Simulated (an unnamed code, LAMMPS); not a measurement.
# Electronic structure of glassy 81SiO2-7Na2O-7CaO-4ZnO (mol %) (78 atoms), part 2 of 2

What does DFT give for glassy 81SiO2-7Na2O-7CaO-4ZnO (mol %) (78 atoms) as built?

unnamed code; Kohn-Sham DFT, PBE, PAW (set soft_2), plane waves.

The cell: 22 Si, 4 Na, 2 Ca, 1 Zn and 49 O. The quench rate of 10 K/ps is many orders above laboratory rates. The starting topology of bonds comes from the classical model. The Brillouin zone is sampled at Γ only, in a cell whose shortest periodic width is 10 Å.

So far. Step 3 (Plane-wave single point): Between -26 and -10 eV lie 136 more states.

### Step 3. Plane-wave single point (continued)

Valence density in the ac plane at fractional y = 0.310, with atoms of Si and Na and Zn and O within 0.2 Å of it. It is the smooth field of the valence electrons, not physical close to the nuclei.

Ten steps, logarithmic in the rise over the least value, from '_' (0 e/Å³) to '@' (23 e/Å³), each cell a mean:
```
::------..______..--++##**==..____________..::==++++--::..
::--==--::______..::++****==................::::----::....
..::----..________..--====::............::----::....____..
__........__________....::............::++%%%%==..________
______......__________..::::::........::**@@@@++::..______
______..::::::..____..::==++==::..____..--**++--::::::..__
____..--++++--..____..==**##**--..______......::--==--::..
____..--++++==::____..--++**++--..____________..--==--::..
____..::----::..____..::--==--::________________..::::....
..::::............::::::::::....________________________..
--==--::::....--==++==--..__......______________________..
==++==--::..::==**##**==::........______________________::
------::....::--****++--........________________________..
..............::------..__________________________......__
______......____....____________________________::++**++..
______........______________________........____==%%@@##::
______............__________________........____::**##++..
............::::....__________________....________..::....
======::....::::::..__________________________________..::
******--::....::..____________________________________..--
****++--........__________________..::::::____________..--
====--::__________________________..----::..............::
::::....____________......________..::::::....------::....
..::::..__________..--==--::__________......::++**++==::__
```
Columns run along a (10.3 Å), rows up along c (10.3 Å). Atoms in or near the plane, at fractional coordinates: Si at (0.46, 0.55), Na at (0.90, 0.34), Zn at (0.75, 0.81), O at (0.45, 0.71), O at (0.04, 0.16), O at (0.31, 0.50), O at (0.39, 0.95).

Electrostatic potential energy in the ac plane at fractional y = 0.310, with atoms of Si and Na and Zn and O within 0.2 Å of it. With pseudopotentials it is smooth inside the atoms' cores, unlike the true potential.

Ten even steps from '_' (-43 eV) to '@' (10 eV), each cell a mean:
```
..==##%%@@@@@@@@@@%%::__..**@@@@@@@@@@%%%%@@%%++::--++..__
****++##@@@@@@@@@@%%--__..**%%@@@@@@@@@@%%%%%%%%##%%%%**++
%%%%##%%@@@@@@@@@@@@##++++**##%%@@@@@@%%**++++**%%@@@@%%%%
@@@@@@@@@@@@@@@@@@@@@@%%**++**%%@@@@%%**--....--##@@@@@@@@
@@@@@@@@@@@@@@@@@@@@@@%%##**##%%@@@@%%**::____--##@@@@@@@@
@@@@@@@@%%%%@@@@@@@@@@%%++--++%%@@@@@@##==::--++%%@@@@@@@@
@@@@@@%%==--##@@@@@@@@##..__..##@@@@@@@@%%####%%%%####@@@@
@@@@@@%%==--**@@@@@@@@##--..--%%@@@@@@@@@@@@@@@@@@####@@@@
@@@@@@@@####%%@@@@@@@@%%**==++%%@@@@@@@@@@@@@@@@@@@@@@@@@@
@@@@@@%%%%##%%@@@@@@%%++..__..++%%@@@@@@@@@@@@@@@@@@@@@@@@
##****##**++**##**==++--______--##@@@@@@@@@@@@@@@@@@@@@@@@
**--==##++==**++..__..==..____++%%@@@@@@@@@@@@@@@@@@@@@@@@
%%####%%##**##**::..--##**++**%%@@@@@@@@@@@@@@@@@@@@@@@@@@
@@@@@@@@%%%%%%@@%%##%%@@@@%%%%@@@@@@@@@@@@@@@@@@%%%%%%%%@@
@@@@@@@@@@@@@@@@@@@@@@@@@@@@@@@@@@@@@@@@@@@@@@@@##--::++%%
%%@@@@@@%%%%%%@@@@@@@@@@@@@@@@@@@@@@@@@@@@@@@@%%++____..##
%%@@%%##**++##%%@@@@@@@@@@@@@@@@@@@@@@@@@@@@@@%%##::..--##
@@@@%%++..__--**%%@@@@@@@@@@@@@@@@@@@@@@@@@@@@@@%%####%%%%
##++**++..__::**%%@@@@@@@@@@@@@@@@@@@@@@@@@@@@@@@@@@@@@@@@
..__::**++==++##@@@@@@@@@@@@@@@@@@%%%%%%%%%%@@@@@@@@@@@@##
..__::##%%%%%%@@@@@@@@@@@@@@@@@@%%##****##%%%%@@@@@@@@@@##
++++##@@@@@@@@@@@@@@@@@@@@@@@@%%%%##++==**##%%@@@@@@%%##**
::++%%@@@@@@@@@@@@@@@@@@@@@@@@@@%%##**++**%%%%%%####**::..
__--##@@@@@@@@@@@@@@##**##@@@@@@%%%%%%##%%%%%%==..--==____
```
Columns run along a (10.3 Å; values clipped at the 3rd and 97th percentile), rows up along c (10.3 Å). Atoms in or near the plane, at fractional coordinates: Si at (0.46, 0.55), Na at (0.90, 0.34), Zn at (0.75, 0.81), O at (0.45, 0.71), O at (0.04, 0.16), O at (0.31, 0.50), O at (0.39, 0.95).

Mean Löwdin charges: Ca +1.79, Na +0.83, O -0.84, Si +1.75, Zn +1.50 e (they miss 1.2 % of the electrons, so they add up to more than the cell's charge).

### Step 4. Structure statistics

These statistics describe the geometry on which the runs were made.

Density 2.49 g/cm³, 14.02 Å³ an atom.

Pair distribution functions g(r), in bins of 0.2 Å:

| r (Å) | total | O-O | O-Si | O-Na | O-Ca | O-Zn | Si-Si |
| --- | --- | --- | --- | --- | --- | --- | --- |
| 1.40 | 0.07 | 0.00 | 0.19 | 0.00 | 0.00 | 0.00 | 0.00 |
| 1.60 | 4.53 | 0.00 | 12.80 | 0.00 | 0.00 | 0.00 | 0.00 |
| 1.80 | 0.28 | 0.00 | 0.78 | 0.00 | 0.00 | 0.00 | 0.00 |
| 2.00 | 0.12 | 0.00 | 0.00 | 0.00 | 0.00 | 7.20 | 0.00 |
| 2.20 | 0.12 | 0.00 | 0.00 | 0.90 | 0.86 | 1.97 | 0.00 |
| 2.40 | 0.52 | 0.61 | 0.00 | 1.54 | 5.51 | 0.00 | 0.00 |
| 2.60 | 2.12 | 5.13 | 0.00 | 1.01 | 0.67 | 0.00 | 0.00 |
| 2.80 | 0.71 | 1.52 | 0.10 | 1.16 | 0.00 | 0.00 | 0.00 |
| 3.00 | 0.60 | 0.32 | 0.05 | 1.50 | 0.52 | 0.00 | 3.33 |
| 3.20 | 0.82 | 0.61 | 0.24 | 0.86 | 0.41 | 0.88 | 4.10 |
| 3.40 | 0.87 | 0.69 | 1.04 | 1.17 | 0.81 | 0.76 | 0.00 |
| 3.60 | 1.05 | 0.70 | 1.35 | 0.86 | 1.36 | 0.66 | 0.13 |
| 3.80 | 1.05 | 0.73 | 1.73 | 0.78 | 0.61 | 0.64 | 0.13 |
| 4.00 | 1.08 | 0.64 | 1.56 | 1.41 | 1.40 | 1.65 | 0.44 |
| 4.20 | 1.25 | 0.76 | 1.99 | 0.75 | 1.00 | 2.04 | 0.71 |
| 4.40 | 1.05 | 0.97 | 0.95 | 1.38 | 0.94 | 2.37 | 1.57 |
| 4.60 | 0.97 | 1.17 | 0.73 | 0.94 | 1.88 | 0.84 | 1.11 |
| 4.80 | 0.98 | 1.25 | 0.52 | 1.25 | 1.93 | 0.77 | 1.10 |
| 5.00 | 1.12 | 1.59 | 0.87 | 1.25 | 0.53 | 0.00 | 0.86 |

The surroundings of O56, whose charge lies farthest from its element's mean, nearest first, numbered as they follow in the input and with coordinates relative to it.

| atom | x | y | z | distance (Å) | Löwdin charge (e) | Fx | Fy | Fz (eV/Å) |
| --- | --- | --- | --- | --- | --- | --- | --- | --- |
| O56 | 0.00 | 0.00 | 0.00 | 0.00 | -1.03 | 0.61 | 0.49 | -1.09 |
| Si3 | -0.92 | -1.12 | 0.70 | 1.61 | 1.73 | -2.39 | 6.26 | -1.74 |
| Ca27 | -0.17 | 0.15 | -2.30 | 2.31 | 1.79 | -0.20 | -1.65 | 0.85 |
| Na23 | 2.29 | 1.07 | 0.27 | 2.54 | 0.82 | -0.41 | -0.31 | 0.37 |
| O49 | -0.14 | -2.35 | 1.08 | 2.59 | -0.79 | 1.88 | -4.59 | 1.52 |
| O44 | -2.29 | -1.27 | -0.19 | 2.62 | -0.81 | 1.37 | -0.61 | 0.21 |
| O50 | -1.55 | -0.40 | 2.09 | 2.64 | -0.82 | 0.89 | -2.11 | -0.24 |
| O38 | -0.38 | -2.11 | -2.34 | 3.18 | -0.95 | -0.29 | 3.02 | 0.17 |
| O43 | -1.46 | 2.24 | 1.91 | 3.29 | -0.80 | 0.98 | -0.70 | -0.05 |
| O59 | 2.10 | -1.62 | 2.22 | 3.46 | -0.81 | 4.14 | 4.16 | 0.49 |
| Si18 | -2.25 | 0.95 | 2.45 | 3.47 | 1.78 | -0.05 | 0.72 | 1.04 |

### Step 5. Results

```
free energy per atom                             : -702.1674 eV/atom
pressure                                         : 5.932 GPa
r.m.s. force component                           : 1.555 eV/Å
gap (highest filled to lowest empty level) : 3.534 eV
wall time of the 1 DFT run                       : 6.9 s
```

In words: The highest filled and lowest empty levels differ by 3.53 eV (at Γ alone); a semilocal functional tends to put such gaps too low. In a disordered cell it changes from sample to sample, and tail or defect levels can set it.

**Limits.** The force components of 1.6 eV/Å r.m.s. reflect the temperature of the frame as well as the gap between the generating potential and DFT. The pressure of 5.9 GPa is that of one thermal frame, in which the classical model's bond lengths enter as well as the volume, without the kinetic term.

Measured cost of this study's runs, whether or not they are used above (Na4Ca2ZnSi22O49, 78 atoms), on shared hosts:

| program | run | level | k-mesh | cutoff | hardware | wall time |
| --- | --- | --- | --- | --- | --- | --- |
| unnamed code | SCF and DOS | PBE | 1×1×1 | 420 eV | 8 threads of Intel Xeon Platinum 8259CL at 2.50GHz (Skylake/Cascade Lake) | 6.9 s |

[Logs are printed without paths, hosts, clocks, repeated set-up lines and the standing remarks that a program may print on its own settings, such as how far it seeks lower states.]

[Hosts, paths, dates, database ids (printed as entryN), source tags and the programs' standing remarks are cut or masked in the printed files.]
